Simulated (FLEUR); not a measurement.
## FLEUR on Dy (P-3m1, 2 atoms in the cell)

No slip was planted in this input, yet its SCF did not converge at the first settings. Method: DFT, PBE, all-electron FLAPW (FLEUR), scalar-relativistic valence.

This input was run:

```xml
<?xml version="1.0" encoding="UTF-8" standalone="no"?>
<fleurInput fleurInputVersion="0.39">
   <comment>
      scf Dy                                                                                              
   </comment>
   <calculationSetup>
      <cutoffs Kmax="3.8" Gmax="15.2" GmaxXC="15.2" numbands="0"/>
      <scfLoop itmax="60" minDistance="0.00001" maxIterBroyd="15" imix="Anderson" alpha="0.05" precondParam="0.0" spinf="2.0"/>
      <coreElectrons ctail="T" frcor="F" kcrel="0" coretail_lmax="0"/>
      <xcFunctional name="pbe" relativisticCorrections="F"/>
      <magnetism jspins="2"/>
      <soc l_soc="F" theta="0.0" phi="0.0" spav="F"/>
      <expertModes spex="0" secvar="F"/>
      <geometryOptimization l_f="T" forcealpha="1.0" forcemix="BFGS" epsdisp="0.00001" epsforce="0.00001"/>
      <ldaU l_linMix="F" mixParam="0.05" spinf="1.0"/>
   </calculationSetup>
   <cell>
      <bzIntegration valenceElectrons="40.0" mode="hist" fermiSmearingEnergy="0.00367493">
         <kPointListSelection listName="default-1"/>
         <!-- k-points included here -->
         <xi:include xmlns:xi="http://www.w3.org/2001/XInclude" href="kpts.xml"> </xi:include>
      </bzIntegration>
      <!-- symmetry operations included here -->
      <xi:include xmlns:xi="http://www.w3.org/2001/XInclude" href="sym.xml"> </xi:include>
      <bulkLattice scale="1.0">
         <bravaisMatrix>
            <row-1>    3.4090184916999999    -5.9045932315999998     0.0000000000000000</row-1>
            <row-2>    3.4090184916999999     5.9045932315999998     0.0000000000000000</row-2>
            <row-3>    0.0000000000000000     0.0000000000000000    10.7303373672000006</row-3>
         </bravaisMatrix>
      </bulkLattice>
   </cell>
   <atomSpecies>
      <species name="Dysprosium5.000" element="Dy" atomicNumber="66">
         <mtSphere radius="2.68" gridPoints="925" logIncrement="0.014"/>
         <atomicCutoffs lmax="10" lnonsphr="8"/>
         <electronConfig flipSpins="F">
            <coreConfig>(1s1/2) (2s1/2) (2p1/2) (2p3/2) (3s1/2) (3p1/2) (3p3/2) (4s1/2) (3d3/2) (3d5/2) (4p1/2) (4p3/2) (4d3/2) (4d5/2)</coreConfig>
            <valenceConfig>(5s1/2) (5p1/2) (5p3/2) (6s1/2) (4f5/2) (4f7/2)</valenceConfig>
            <stateOccupation state="(4f5/2)" spinUp="3.0" spinDown="1.2857142857143"/>
            <stateOccupation state="(4f7/2)" spinUp="4.0" spinDown="1.7142857142857"/>
         </electronConfig>
         <energyParameters s="6" p="6" d="5" f="4"/>
         <lo type="SCLO" l="0" n="5" eDeriv="0"/>
         <lo type="SCLO" l="1" n="5" eDeriv="0"/>
      </species>
   </atomSpecies>
   <atomGroups>
      <atomGroup species="Dysprosium5.000">
         <relPos label="                   1">1.000/3.000 -1.000/3.000 .2544030000</relPos>
         <relPos label="                   2">-1.000/3.000 1.000/3.000 -.2544030000</relPos>
         <force calculate="T" relaxXYZ="TTT"/>
      </atomGroup>
   </atomGroups>
   <output dos="F" band="F" slice="F">
      <checks vchk="F" cdinf="F"/>
      <bandDOS minEnergy="-.5*Htr" maxEnergy="0.5*Htr" sigma="0.015" storeEVData="T"/>
      <vacuumDOS vacdos="F" integ="F" star="F" nstars="0" locx1="0.0" locy1="0.0" locx2="0.0" locy2="0.0" nstm="0" tworkf="0.0"/>
      <unfoldingBand unfoldBand="F" supercellX="1" supercellY="1" supercellZ="1"/>
      <plotting iplot="0" polar="F">
         <plot TwoD="T" vec1="  1.0  0.0  0.0" vec2="  0.0  1.0  0.0" vec3="  0.0  0.0  1.0" zero="  0.0  0.0  0.0" file="plot"/>
      </plotting>
      <chargeDensitySlicing numkpt="0" minEigenval="0.0" maxEigenval="0.0" nnne="0" pallst="F"/>
      <specialOutput eonly="F"/>
      <magneticCircularDichroism mcd="F" energyLo="-10.0" energyUp="0.0"/>
   </output>
  <!-- We include the file relax.xml here to enable relaxations (see documentation) -->
  <xi:include xmlns:xi="http://www.w3.org/2001/XInclude" href="relax.xml"> <xi:fallback/> </xi:include>
</fleurInput>

<!--
Command line when calling inpgen (only for documentation purposes):
inpgen -f inp.txt

Initial (original) inpgen input (only for documentation purposes):
scf Dy
&input film=f /
3.4090184917 -5.9045932316 0.0000000000
3.4090184917 5.9045932316 0.0000000000
0.0000000000 0.0000000000 10.7303373672
1.0
1.0 1.0 1.0

2
66 0.3333333333 0.6666666667 0.2588060000 : 5.00
66 0.6666666667 0.3333333333 0.7500000000 : 5.00

&comp jspins=2 /
&kpt div1=5 div2=5 div3=3 /
&end /
-->
```

Output, abridged:

```
 Iteration:     1   Distance:      89.12821737 me/bohr^3
 Iteration:     2   Distance:      53.18333880 me/bohr^3
 Iteration:     3   Distance:      45.49716312 me/bohr^3
 Iteration:     4   Distance:      58.12512410 me/bohr^3
 Iteration:     5   Distance:      36.59755067 me/bohr^3
   [... 51 lines left out ...]
 Iteration:    57   Distance:       0.00296980 me/bohr^3
 Iteration:    58   Distance:       0.00222391 me/bohr^3
 Iteration:    59   Distance:       0.00225167 me/bohr^3
 Iteration:    60   Distance:       0.00226676 me/bohr^3
 Run finished successfully
 Stop message:
   all done

[file out, last iteration]
             iter=     60
[...]
          total density-effective poten   -4.1646576955E+04
          total charge density-energy d   -5.2912702530E+02
 Updated energy parameters for spin:           1
 Updated energy parameters for spin:           2
[...]
 fermi energy and band-weighting factors:

[...]
FERMIE:
   [... lines left out ...]
          first approx. to ef    (T=0)  :   0.307264 htr   (energy of the highest occ. eigenvalue)
FERHIS:  Fermi-Energy by histogram:
          bandgap                     :   0.000074 htr
          charge neutrality (T=0)     :   0.013333    (zero if the highest occ. eigenvalue is "entirely" occupied)
     EF_NEWTON:  Adjust Fermi-Energy by Newton-Method.
 Direct bandgap for spin            1 :    6.7968550727188770E-003  Htr
 Direct bandgap for spin            2 :    2.9568743710495227E-004  Htr
 ---->    free energy=                    -24336.7845300306 htr
   [... lines left out ...]
      extrapolation for T->0
 ---->    total electron energy=          -24336.7692413876 htr
SPIN-1 FORCE FOR ATOM TYPE=  1  X=  0.000   Y= -3.936   Z=  2.730      FX_SP = 0.000000 FY_SP = 0.000000 FZ_SP = 0.012238
SPIN-2 FORCE FOR ATOM TYPE=  1  X=  0.000   Y= -3.936   Z=  2.730      FX_SP = 0.000000 FY_SP = 0.000000 FZ_SP =-0.015361
 ***** TOTAL FORCES ON ATOMS *****
 TOTAL FORCE FOR ATOM TYPE=  1  X=  0.000   Y= -3.936   Z=  2.730
                       FX_TOT= 0.000000 FY_TOT= 0.000000 FZ_TOT=-0.003123
No new postions, force convergence required= 0.00001; max force distance= 0.00000
---->    distance of charge densities for spin  1                 it=   60:     0.000183 me/bohr**3
---->    distance of charge densities for spin  2                 it=   60:     0.002243 me/bohr**3
---->    distance of charge densities for it=   60:     0.002233 me/bohr**3
---->    distance of spin densities for it=   60:     0.002267 me/bohr**3
GENERALIZED ANDERSON MIXING: alpha=   0.05000 History-length=3
     ******* it= 60  is completed********
```

**Question.** Which changes of the SCF settings fix it?

**Answer.** One answer among several that fit: Convergence came with: maxIterBroyd: 15 → 99; alpha: 0.05 → 0.1. They agree within 1 meV/atom.

| change | ending | iterations | energy (eV/atom) | net moment (μB/atom) |
|---|---|---|---|---|
| maxIterBroyd: 15 → 99 | converged | 47 | -331118.8219 | 4.70 |
| alpha: 0.05 → 0.1 | converged | 56 | -331118.8219 | 4.70 |
| maxIterBroyd: 15 → 20 | not converged | 60 | – | – |
| imix: Anderson → Pulay | not converged | 60 | – | – |
| fermiSmearingEnergy: 0.00367493 Htr → 0.00734986 Htr | not converged | 60 | – | – |

The starting cell has typed, rounded lattice constants, without a prior relaxation at this level. Its lattice was rescaled by up to half a per cent. One atom was moved a little off its site on purpose. Spin-orbit coupling is off.
